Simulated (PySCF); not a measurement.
Gas-phase reaction: 3 CH₂Cl₂ + 2 C₃H₅ (allyl) ⇌ 6 CH₂Cl + C₃H₄ (allene)

Energies from PySCF, thermal terms from the rigid-rotor harmonic-oscillator model, ideal gas at 1 bar. † marks an energy on the PBE0/def2-TZVP geometry and frequencies; other levels use their own. MP2 freezes the core. 6-31G* has spherical d functions here. Open shells (unrestricted): C₃H₅ (allyl) (multiplicity 2), CH₂Cl (multiplicity 2); the rest are closed-shell singlets. CH₂Cl: computed as isolated molecules; such fragments, hydroxides, amides, oligomers or adducts are transient or little studied in the gas. MP2 isn't extrapolated to the basis-set limit. Warning, point group unlike the PBE0 one: CH₂Cl (HF/6-31G*). Warning, spin contamination: C₃H₅ (allyl) (HF/6-31G*, MP2/def2-SVP†).

ωB97X-V/def2-TZVP† gives ΔH°(298 K) = 814 kJ.

Q: What do r2SCAN/def2-TZVP†, MP2/def2-SVP†, HF/6-31G* give?

A: r2SCAN/def2-TZVP†: 749 kJ; MP2/def2-SVP†: 812 kJ; HF/6-31G*: 641 kJ. For scale, ΔH°(298 K) is 814 kJ at this level, 819 kJ at ωB97M-V/def2-TZVP†, and runs from 622 to 961 kJ over the 20 levels computed.
